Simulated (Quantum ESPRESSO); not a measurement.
Field gradients of Cs3VSe4 from the PAW reconstruction of the field gradient on a scalar-relativistic PBE ground state (a modified build of Quantum ESPRESSO, JTH datasets). The input of pw.x:

```
&CONTROL
  calculation = 'scf'
  prefix = 'x'
  pseudo_dir = './pseudo'
  outdir = './out'
  tprnfor = .true.
/
&SYSTEM
  ibrav = 0
  nat = 8
  ntyp = 3
  ecutwfc = 40
  ecutrho = 160
  occupations = 'fixed'
  nbnd = 36
/
&ELECTRONS
  conv_thr = 1e-11
/
ATOMIC_SPECIES
Cs 132.905 Cs.GGA_PBE-JTH.UPF
V 50.941 V.GGA_PBE-JTH.UPF
Se 78.971 Se.GGA_PBE-JTH.UPF
CELL_PARAMETERS angstrom
   -4.303875000000     4.303875000000     4.303875000000
    4.303875000000    -4.303875000000     4.303875000000
    4.303875000000     4.303875000000    -4.303875000000
ATOMIC_POSITIONS crystal
Cs     0.500000000000     0.500000000000     0.000000000000
Cs     0.000000000000     0.500000000000     0.500000000000
Cs     0.500000000000     0.000000000000     0.500000000000
V      0.000000000000     0.000000000000     0.000000000000
Se     0.307080000000    -0.000000000000    -0.000000000000
Se    -0.000000000000    -0.000000000000     0.307080000000
Se    -0.000000000000     0.307080000000    -0.000000000000
Se     0.692920000000     0.692920000000     0.692920000000
K_POINTS automatic
4 4 4 0 0 0
```
Geometry: a computed entry of the Materials Project; it was not checked against measured cells. It is Cs3VSe4 in I-43m; whether this form has been observed was not checked. Stability against distortions was not tested. Forces on the atoms reach 0.11 eV/Å at this level. The run has no spin polarisation.

Vzz is the sum of three terms, each taken along its main axis: the smooth valence density, the ions (nucleus and frozen core) with the augmentation charges of all other spheres, and the all-electron minus smooth density in the atom's own sphere. The split hangs on the datasets.  Cores are frozen. Cs, Se had no test against all-electron runs. Spin–orbit coupling is left out, a limit on Cs.

| site | smooth valence density | ions and other spheres | own sphere | Vzz (a.u.) |
|---|---|---|---|---|
| Cs (atoms 1, 2, 3) | -0.071 | 0.068 | [?] | [?] |
| Se (atoms 5, 6, 7, 8) | -0.171 | 0.176 | [?] | [?] |

### Question
Fill in the missing entries.

### Answer

- Cs (atoms 1, 2, 3), own sphere: -1.227
- Cs (atoms 1, 2, 3), Vzz (a.u.): -1.230
- Se (atoms 5, 6, 7, 8), own sphere: 0.274
- Se (atoms 5, 6, 7, 8), Vzz (a.u.): 0.280
